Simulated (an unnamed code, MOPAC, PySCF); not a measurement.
Isomers of C3H6O2: 1 is O=C(O)CC, 2 is C(OCC)=O; one conformer of each (the lowest of an xTB search), B3LYP-D3(BJ)/def2-TZVP minima.
Isomer 1 (charge 0, multiplicity 1):
```xyz
11

C     -1.382     0.549     0.111
C     -0.293    -0.504    -0.029
C      1.092     0.042     0.200
O      1.372     1.181     0.468
O      2.035    -0.924     0.067
H     -2.363     0.105    -0.063
H     -1.238     1.358    -0.604
H     -1.375     0.988     1.109
H     -0.439    -1.329     0.674
H     -0.303    -0.963    -1.022
H      2.894    -0.503     0.226
```
Isomer 2 (charge 0, multiplicity 1):
```xyz
11

C     -1.336    -0.089    -0.327
C     -0.284    -0.046     0.761
O      0.946    -0.684     0.329
C      1.802     0.067    -0.370
O      1.657     1.219    -0.671
H     -2.270     0.331     0.051
H     -1.524    -1.115    -0.643
H     -1.024     0.497    -1.191
H     -0.588    -0.618     1.636
H     -0.059     0.978     1.057
H      2.680    -0.540    -0.631
```

No zero-point or thermal terms.

Rows in 3-21G, 6-31G* carry no dispersion term and start afresh at each structure (6-31G* with six Cartesian d functions). The state that PM7 reach isn't checked; PM7 holds dispersion and hydrogen-bond terms.

Codes used: the unnamed code with Gaussian orbitals; MOPAC for PM7 (differences of heats of formation); PySCF for 3-21G rows, 6-31G* rows, the dispersion terms.

Question: One of these levels gives 8.72 kcal/mol for the electronic energy of isomer 2 less that of isomer 1. Which?
(A) BLYP-D4/def2-TZVPP
(B) PM7
(C) B3LYP/3-21G
(D) HF/6-31G*

Answer: C, B3LYP/3-21G. The others give 13.61 (PM7), 11.36 (HF/6-31G*), 12.36 (BLYP-D4/def2-TZVPP)
